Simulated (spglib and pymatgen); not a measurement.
# GaSiNi$_{6}$ in P4/mmm

Space group P4/mmm (No. 123); a = b = 3.503 Å, c = 6.992 Å, α = β = γ = 90.00°

| atom | site | symmetry | x | y | z |
|---|---|---|---|---|---|
| Ga | 1a | 4/mmm | 0.0000 | 0.0000 | 0.0000 |
| Si | 1b | 4/mmm | 0.0000 | 0.0000 | 0.5000 |
| Ni | 1c | 4/mmm | 0.5000 | 0.5000 | 0.0000 |
| Ni | 1d | 4/mmm | 0.5000 | 0.5000 | 0.5000 |
| Ni | 4i | 2mm. | 0.0000 | 0.5000 | 0.2584 |

Question: Decompose the zone-centre vibrations into irreducible representations and say which are IR or Raman active.

Answer: Point group 4/mmm, 8 atoms in the primitive cell, 24 modes. Γ = A1g + B1g + 2Eg + 5A2u + B2u + 6Eu. Acoustic: A2u + Eu. IR active: 4A2u + 5Eu. Raman active: A1g + B1g + 2Eg. Silent: B2u. (Labels as in phonopy's character tables, standard setting.)

Coordinates from mp-1224834 of the Materials Project (computed, not measured). (spglib and pymatgen; tolerance 0.01 Å.)
